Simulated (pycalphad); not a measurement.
Phase fractions of Cu-48.15Al (at.%)

Computed with pycalphad from the COST 507 light-alloy database (1999), at 1 atm. These are 1990s assessments: newer ones move some temperatures and phases. Amounts are mole fractions of atoms.

```csv
T (°C),LIQUID,ALCU_EPSILON,ALCU_ETA,ALCU_ZETA
877,1.000,-,-,-
777,0.387,0.613,-,-
677,0.171,0.829,-,-
577,-,-,0.804,0.196
477,-,-,0.706,0.294
377,-,-,0.659,0.341
277,-,-,0.638,0.362
```

Database names, with the compositions (at.%) that they take in these runs: ALCU_EPSILON: Cu 54-57 Al 43-46; ALCU_ETA: Cu 50 Al 49; ALCU_ZETA: Cu 55 Al 45.
